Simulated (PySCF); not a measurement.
Gas-phase reaction: 2 Li ⇌ Li2

Energies from PySCF, thermal terms from the rigid-rotor harmonic-oscillator model, ideal gas at 1 bar. Table values come from the NASA 1993 polynomials. After a fit of one offset per element over all species, the range-separated, M06-2X, PBE0/def2-QZVP and CCSD(T)/def2-TZVPP enthalpies, where run, lie to one side of the table for Li2 (-29 kJ/mol): a fault of the table's entry, another state or a shared error of the levels is possible; this was not checked at source. † marks an energy on the PBE0/def2-TZVP geometry and frequencies; other levels use their own. 6-31G* has spherical d functions here. Open shells (unrestricted): Li (multiplicity 2); the rest are closed-shell singlets. B3LYP is the form with VWN-RPA correlation. The table's entry may be an old estimate for Li2 (not checked at source).

PBE0/def2-QZVP† gives ΔH°(298 K) = -81.3 kJ.

**Question.** What does B3LYP/6-31G* give, and where does the table lie?

**Answer.** B3LYP/6-31G*: -85.4 kJ. Table: -102.7 kJ.
